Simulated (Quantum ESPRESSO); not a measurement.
```
CELL_PARAMETERS angstrom
      0.00000     5.24678     5.24678
      5.24678     0.00000     5.24678
      5.24678     5.24678     0.00000
ATOMIC_POSITIONS crystal
  Cs 0.75000 0.75000 0.75000
  Cs 0.25000 0.25000 0.25000
  Li 0.50000 0.50000 0.50000
  In 0.00000 0.00000 0.00000
  Cl 0.75561 0.24439 0.24439
  Cl 0.24439 0.75561 0.75561
  Cl 0.24439 0.75561 0.24439
  Cl 0.75561 0.24439 0.75561
  Cl 0.24439 0.24439 0.75561
  Cl 0.75561 0.75561 0.24439
```
The geometry is a computed Materials Project entry, not a measured one. It is Cs2LiInCl6 in Fm-3m; whether this form has been observed was not checked. Stability against distortions was not tested.

A lattice sum over point charges, one formal value an element (Cs +1, Li +1, In +3, Cl -1), with no Sternheimer factor, costs far less than a self-consistent run. Taken along the main axis of each site's self-consistent tensor, it gives:

```csv
site,"V along that axis, point charges (a.u.)"
"Cl (atoms 5, 6, 7, 8, 9, 10)",0.046
```

### Question
How do the values of a PBE PAW density (pw.x of a modified build of Quantum ESPRESSO, JTH datasets) with the all-electron reconstruction of Petrilli and co-workers compare?

### Answer
| site | Vzz, PAW (a.u.) | PAW over point charges |
|---|---|---|
| Cl | 1.400 | 30 |
  Cores are frozen. Against all-electron runs on small test molecules, this scheme's |Vzz| missed by −3 to −9 % on Cl.
